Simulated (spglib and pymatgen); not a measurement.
## CeAl in Cmcm

Space group Cmcm (No. 63); a = 9.413 Å, b = 7.538 Å, c = 5.385 Å, α = 90.00°, β = 90.00°, γ = 90.00°

| atom | site | symmetry | x | y | z |
|---|---|---|---|---|---|
| Ce | 8g | ..m | 0.1905 | 0.1792 | 0.2500 |
| Al | 4c | m2m | 0.0000 | 0.1771 | 0.7500 |
| Al | 4b | 2/m.. | 0.0000 | 0.5000 | 0.0000 |

The cell is strained by +2 % along [111]; perpendicular directions and fractional coordinates are kept.

Problem. Give the symmetry of the changed crystal and its independent sites.

Solution. Triclinic, point group -1 (order 2, from 8), Pearson symbol aP8. Sites in one of the equivalent settings:

Space group P-1 (No. 2); a = 5.4029 Å, b = 6.0346 Å, c = 6.1305 Å, α = 77.17°, β = 89.16°, γ = 89.81°

```csv
atom,site,symmetry,x,y,z
Ce,2i,1,0.2500,0.0113,0.3698
Ce,2i,1,0.7500,0.3698,0.0113
Al,2i,1,0.2500,0.1771,0.8229
Al,1g,-1,0.0000,0.5000,0.5000
Al,1h,-1,0.5000,0.5000,0.5000
```

The structure is the DFT-relaxed one (GGA, GGA+U or r2SCAN) of Materials Project entry mp-20439. (spglib and pymatgen; tolerance 0.01 Å.)
